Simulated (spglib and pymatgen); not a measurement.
Space group Pm-3n (No. 223); a = b = c = 6.765 Å, α = β = γ = 90.00°

```csv
atom,site,symmetry,x,y,z
La,2a,m-3.,0.0000,0.0000,0.0000
Pd,6c,-4m.2,0.0000,0.5000,0.2500
S,8e,.32,0.2500,0.2500,0.2500
```

In the conventional cell, repeated periodically, the La atom at (0.0000, 0.0000, 0.0000) of the first cell is removed; no atom relaxes.

Q: Give the symmetry of the changed crystal and its independent sites.

A: Cubic, point group m-3 (order 24, from 48), Pearson symbol cP15. Geometry alone; nothing is said of energy. Sites in one of the equivalent settings:

Space group Pm-3 (No. 200); a = b = c = 6.765 Å, α = β = γ = 90.00°

```csv
atom,site,symmetry,x,y,z
La,1b,m-3.,0.5000,0.5000,0.5000
Pd,6f,mm2..,0.0000,0.5000,0.2500
S,8i,.3.,0.2500,0.2500,0.2500
```

The structure is the DFT-relaxed one (GGA, GGA+U or r2SCAN) of Materials Project entry mp-2889. Worked out with spglib and pymatgen to 0.01 Å.
